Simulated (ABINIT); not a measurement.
ABINIT run on CdSe (Imm2, 2 atoms in the cell): self-consistent single point.

Level of theory: LDA (PW92), PAW (JTH v2.0 LDA PAW) (plane waves; ABINIT).

The change in words: 1 x 1 x 1 supercell, one Se atom moved by 0.02 angstrom along z. Reference geometry:
```
CELL_PARAMETERS angstrom
      0.00000     3.04013     3.04013
      3.04013     0.00000     3.04013
      3.04013     3.04013     0.00000
ATOMIC_POSITIONS crystal
  Cd 0.00000 0.00000 0.00000
  Se 0.25000 0.25000 0.25000
```

Reference input (self-consistent single point, DFT, LDA (PW92), plane waves, PAW (JTH v2.0 LDA PAW)): pseudos = [Cd.LDA_PW-JTH.xml, Se.LDA_PW-JTH.xml]; ecut = 20 Ha; pawecutdg = 40 Ha; ixc = 7; occopt = 3; tsmear = 0.01 eV; ngkpt = 5 5 5; nshiftk = 1; shiftk = 0 0 0; potentials = JTH v2.0 LDA PAW; nband = 14; kptopt = 1. This run's input differs from it in these lines:

```diff
@@ -14,3 +14,3 @@
          0.0000000000    0.0000000000    0.0000000000
-         0.2500000000    0.2500000000    0.2500000000
+         0.2532890000    0.2532890000    0.2467110000
 ecut 20
```

Output (repeated stretches shortened):

```
--- !BeginCycle
solver: {iscf: 17, nstep: 100, nline: 4, wfoptalg: 10, }
tolerances: {tolvrs: 1.00E-11, }
...

     iter   Etot(hartree)      deltaE(h)  residm     nres2
 ETOT  1  -57.328123615460    -5.733E+01 1.326E-01 4.033E+00
 ETOT  2  -57.392008945996    -6.389E-02 2.412E-02 6.487E-01
 ETOT  3  -57.392074628717    -6.568E-05 5.169E-03 2.408E-01
 ETOT  4  -57.392487333107    -4.127E-04 5.069E-03 4.375E-02
 ETOT  5  -57.392658036187    -1.707E-04 3.022E-02 6.497E-04
   [... 16 lines left out ...]
 ETOT 22  -57.392706269835    -1.149E-10 9.958E-06 4.332E-09
 ETOT 23  -57.392706269856    -2.154E-11 8.394E-06 3.220E-10
 ETOT 24  -57.392706269859    -2.750E-12 6.042E-06 1.533E-11
 ETOT 25  -57.392706269861    -1.975E-12 5.059E-06 3.582E-12
 At SCF step   25       nres2   =  3.58E-12 < tolvrs=  1.00E-11 =>converged.

 Cartesian components of stress tensor (hartree/bohr^3)
  sigma(1 1)=  6.32595485E-05  sigma(3 2)=  0.00000000E+00
  sigma(2 2)=  6.32595485E-05  sigma(3 1)=  0.00000000E+00
  sigma(3 3)=  6.35663018E-05  sigma(2 1)=  1.05457094E-05

 ----iterations are completed or convergence reached----

 reduced coordinates (array xred) for    2 atoms
       0.000000000000      0.000000000000      0.000000000000
       0.253289000000      0.253289000000      0.246711000000
 cartesian forces (eV/Angstrom) at end:
    1     -0.00000000000000    -0.00000000000000     0.09170982546260
    2     -0.00000000000000    -0.00000000000000    -0.09170982546260
 frms,max,avg= 5.2948692E-02 9.1709825E-02   0.000E+00  0.000E+00 -9.970E-06 e/A
   [... lines left out ...]
 Fermi (or HOMO) energy (hartree) =   0.05368   Average Vxc (hartree)=  -0.33675
 Fermi (or HOMO) energy (eV) =   1.46071   Average Vxc (eV)=  -9.16337
   [... lines left out ...]
'-kT*entropy'       : -5.88287854364326E-11
total_energy        : -5.73927057858414E+01
total_energy_eV     : -1.56173494790257E+03
...

-Cartesian components of stress tensor (GPa)         [Pressure= -1.8642E+00 GPa]
- sigma(1 1)=  1.86115986E+00  sigma(3 2)=  0.00000000E+00
- sigma(2 2)=  1.86115986E+00  sigma(3 1)=  0.00000000E+00
- sigma(3 3)=  1.87018485E+00  sigma(2 1)=  3.10265431E-01

 Calculation completed.
```

The run converged in 25 iterations. 

The starting cell has typed, rounded lattice constants, without a prior relaxation at this level. Its lattice was rescaled by up to half a per cent. For this run, on top of that: 1 x 1 x 1 supercell, one Se atom moved by 0.02 angstrom along z.

These are the values that this program gave, and no reference: the one-centre exchange-correlation terms come from a truncated expansion.

Cost on one core of a shared machine: roughly 50 s.
